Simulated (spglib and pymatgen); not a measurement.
## HoZnIn in P6₃/mmc

```cif
data_Ho2In2Zn2
_chemical_formula_sum 'Ho2 Zn2 In2'
_space_group_name_H-M_alt 'P63/mmc'
_space_group_IT_number 194
_space_group_name_Hall '-P 6c 2c'
_cell_length_a 4.60874
_cell_length_b 4.60874
_cell_length_c 7.22606
_cell_angle_alpha 90.000
_cell_angle_beta 90.000
_cell_angle_gamma 120.000
loop_
_atom_site_label
_atom_site_type_symbol
_atom_site_symmetry_multiplicity
_atom_site_Wyckoff_symbol
_atom_site_fract_x
_atom_site_fract_y
_atom_site_fract_z
_atom_site_occupancy
Ho1 Ho 2 a 0.00000 0.00000 0.00000 1
Zn1 Zn 2 d 0.66667 0.33333 0.25000 1
In1 In 2 c 0.33333 0.66667 0.25000 1
```

Problem. Describe the stacking of atomic layers parallel to (101) and the surface mesh of an ideal cut.

Solution. Surface mesh 4.609 Å × 8.571 Å, angle 105.6°, area 38.05 Å². The stacking repeats (up to a lateral shift) every 3.494 Å. Layers (atoms within 0.1 Å grouped), per mesh:

```
layer  height (Å)  atoms  gap to next (Å)
-----  ----------  -----  ---------------
1            0.00     In             0.29
2            0.29     Ho             0.29
3            0.58     In             1.16
4            1.75     Zn             0.29
5            2.04     Ho             0.29
6            2.33     Zn             1.16
```

The structure is the DFT-relaxed one (GGA, GGA+U or r2SCAN) of Materials Project entry mp-1018729. By spglib and pymatgen, symprec 0.01 Å.
